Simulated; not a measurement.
Output of an unnamed-code run (abridged):

```
WARN basis.ecutwfc = 420 eV, the default
WARN dft: RAYON_NUM_THREADS=1 ignored (pool sized by the plan → 1); use --threads N
Pseudopotentials: kind: paw
Pseudopotential: Sc, paw, valence charge 11
Crystal: 4 atoms, lattice volume = 100.123 Å³
Basis set: ecut = 420 eV, 1979 PW (Γ), exchange–correlation on 48×48×144 points (8 copies of the dense FFT grid, shifted against one another)
Bands: 27, of which v1, the nominal top of the filled ones, is band 22 counted from 1 (21 counted from 0)
Symmetry: 1 space group operations
Space group: P1 (ITA 1), of the structure as read, at distance tolerance 4.6e-5 Å
k-points: 68 of 128 (time reversal used)
PAW frozen core: Sc, regenerated for the run's functional, and the local potential with it
Initial density: superposition of atomic densities (chi_scale 0.1, normalization cell)
Initial wavefunctions: pseudopotential atomic-orbital guess
Eigensolver: davidson
Functional: x = pbesol(κ = 0.804, μ = 0.12345679012345678), c = pbesol(β = 0.046)
SCF iter   1: F=—  HF=-8445.642222 eV  |F-HF|=—  |Δ(HF+E_count)|=         —  Δρ=2.63e-2  dr2=1.77e0  ethr=3.10e-3  ⟨swp⟩=4.9  Hψ=6680  notcnv=0
all-band conjugate gradients solve this SCF's bands
preconditioner: auto → Kerker (q_TF=auto, 2.379 Å⁻¹)
SCF iter   2: F=—  HF=-8445.396842 eV  |F-HF|=—  |Δ(HF+E_count)|=   2.45e-1  S|Δr|=    0.00e0  Δρ=1.36e-2  dr2=3.53e-1  ethr=3.10e-3  ⟨swp⟩=2.1  Hψ=2707  notcnv=0  defer=13
SCF iter   3: F=—  HF=-8445.309155 eV  |F-HF|=—  |Δ(HF+E_count)|=   8.77e-2  S|Δr|=    0.00e0  Δρ=2.93e-3  dr2=9.51e-3  ethr=8.03e-4  ⟨swp⟩=2.1  Hψ=2583  notcnv=0  defer=13
SCF iter   4: F=—  HF=-8445.308889 eV  |F-HF|=—  |Δ(HF+E_count)|=   2.66e-4  S|Δr|=    0.00e0  Δρ=6.40e-4  dr2=1.08e-3  ethr=2.16e-5  ⟨swp⟩=2.0  Hψ=2128  notcnv=0  defer=13
SCF iter   5: F=—  HF=-8445.308872 eV  |F-HF|=—  |Δ(HF+E_count)|=   1.75e-5  S|Δr|=    0.00e0  Δρ=1.88e-4  dr2=1.23e-4  ethr=2.45e-6  ⟨swp⟩=1.1  Hψ=1837  notcnv=0  defer=13
SCF iter   6: F=—  HF=-8445.308873 eV  |F-HF|=—  |Δ(HF+E_count)|=   7.65e-7  S|Δr|=    0.00e0  Δρ=4.86e-5  dr2=3.45e-6  ethr=2.81e-7  ⟨swp⟩=1.0  Hψ=1832  notcnv=0  defer=13
SCF iter   7: F=—  HF=-8445.308865 eV  |F-HF|=—  |Δ(HF+E_count)|=   7.28e-6  S|Δr|=    0.00e0  Δρ=1.20e-5  dr2=2.06e-7  ethr=7.83e-9  ⟨swp⟩=1.9  Hψ=2729  notcnv=0  defer=15
SCF iter   8: F=-8445.308865 eV  HF=-8445.308865 eV  |F-HF|=7.10e-9  |Δ(HF+E_count)|=   9.28e-9  S|Δr|=    0.00e0  Δρ=2.78e-6  dr2=1.27e-8  ethr=2.27e-10  ⟨swp⟩=7.1  Hψ=6586  notcnv=0
SCF 1 converged in 8 iterations: F = -8445.308865 eV  dr2 = 1.27e-8
SCF converged after 8 iterations
Stability not checked (fill_not_monotonic)
Free energy (F): -8445.308865 eV
Harris-Foulkes:  -8445.308865 eV  (|F-HF|=7.10e-9)
Internal energy: -8445.308585 eV  (E = F + TS)
E sigma→0 (E₀):  -8445.308772 eV
Entropy (-TS):   -0.000281 eV (-0.070 meV/atom)
Fermi energy:    8.881371 eV
--- Per-component energies (eV) ---
  E_band       = -688.831383
  E_kinetic    = 822.987860
  E_local      = -3423.590348  (includes V_loc(G=0)·N_el)
  E_nonlocal   = 577.455317
  E_hartree    = 1220.587678
  E_xc         = -336.549992
  E_vxc        = -415.262243  (∫ρ·V_xc dr)
  E_paw        = -3868.677452  (= ΣΔE_a)
  E_vpaw       = -691.594647  (= ΣTr[D̂ρ^β])
  E_aug_tail   = 0.000154  (compensation charges beyond the density's cutoff)
  E_ewald      = -3438.037903
  E_core_change = 0.516101  (= ΣΔE_core)
  E_smearing   = -0.000281  (= −TS)
  E_closure    = -0.000000  (closes the sum)
  Σ components = -8445.308865   (vs F -8445.308865, Δ=0.00e0)
--- Forces (eV/Å), atoms counted from 1 ---
  atom   1  Sc    -0.02178364     0.09364903    -0.16506269
  atom   2  Sc    -0.07609239    -0.00991298    -0.07734549
  atom   3  Sc     0.01115647    -0.15189949     0.28760227
  atom   4  Sc     0.08672006     0.06816385    -0.04519801
  max |Σ_I F_I| component: 3.92e-6 eV/Å
--- Stress (GPa, compression-positive) ---
       -2.489261       0.088991       0.011467
        0.088991      -3.205600      -0.052740
        0.011467      -0.052740      -3.439782
  P = ⅓ Tr σ = -3.0449 GPa (-30.449 kbar)
  The stress holds the Pulay correction. Without it, at fixed plane waves, as pw.x and ABINIT print it: P = -3.0471 GPa
--- Band table (eV; the first three rows and the last of 68) ---
  k-point 0: bands = ["-40.4093", "-40.3650", "-40.3441", "-40.2624", "-19.2795", "-19.1032", "-19.0671", "-18.9782", "-18.9708", "-18.9255", "-18.9243", "-18.9090", "-18.9008", "-18.8532", "-18.8408", "-18.8372", "3.7470", "5.1928", "5.2230", [...]
  k-point 1: bands = ["-40.4088", "-40.3670", "-40.3424", "-40.2626", "-19.2375", "-19.2074", "-18.9804", "-18.9779", "-18.9707", "-18.9287", "-18.9251", "-18.9060", "-18.9012", "-18.8765", "-18.8409", "-18.8375", "4.1239", "4.1559", "6.5174", [...]
  k-point 2: bands = ["-40.4034", "-40.3601", "-40.3388", "-40.2580", "-19.2629", "-19.1071", "-19.0736", "-19.0066", "-18.9886", "-18.9602", "-18.9379", "-18.9345", "-18.9189", "-18.8770", "-18.8555", "-18.8453", "4.0851", "5.4885", "5.5161", [...]
  k-point 67: bands = ["-40.3675", "-40.3324", "-40.3064", "-40.2338", "-19.2723", "-19.2312", "-19.2186", "-19.1871", "-19.0723", "-19.0415", "-19.0134", "-18.9986", "-18.9912", "-18.9643", "-18.9030", "-18.8937", "7.3007", "7.3504", "7.5418", [...]
```

The structure:

```xyz
4
Lattice="3.2999 0.0000 0.0000 -1.6499 2.8578 0.0000 0.0000 0.0000 10.6173" Properties=species:S:1:pos:R:3 pbc="T T T"
Sc    -0.0036    -0.0570     0.0238
Sc     0.0415     0.0273     5.3174
Sc     0.0109     2.0244     2.5931
Sc     1.6012     0.8630     7.9917
```

Question: Reconstruct the input of this run.

Answer: Other spellings and defaults could give the same log, and not every line can be read from it. The input that was run (DFT, PBEsol, plane waves, PAW files made with PBE):

Input for the unnamed code:
```yaml
# Sc
crystal:
  lattice:
    - [3.299851, 0.000000, 0.000000]
    - [-1.649925, 2.857754, 0.000000]
    - [0.000000, 0.000000, 10.617291]
  atoms:
    - { symbol: Sc, position_ang: [-0.003641, -0.056964, 0.023761] }
    - { symbol: Sc, position_ang: [0.041519, 0.027257, 5.317415] }
    - { symbol: Sc, position_ang: [0.010872, 2.024436, 2.593082] }
    - { symbol: Sc, position_ang: [1.601179, 0.863027, 7.991667] }
kpoints:
  mp_grid: { grid: [8, 8, 2] }
hamiltonian:
  xc: pbesol
  pseudopotentials: { paw: { folder: ./paw }, kind: paw }
scf:
  occupations: { method: cold, width: 0.136 }
output:
  forces: true
  eigenvalues: true
  stress: true
```

The starting cell was generated: these elements placed on a structure prototype, without a prior relaxation; it need not be a known phase or ordering of this composition. Its atoms were displaced at random from the sites of space group no. 194. With a pressure of about -3 GPa the cell is away from its equilibrium volume at this level. The unnamed code's pressure includes its estimate of the finite-basis (Pulay) stress.

The unnamed code is a program for electronic structure.
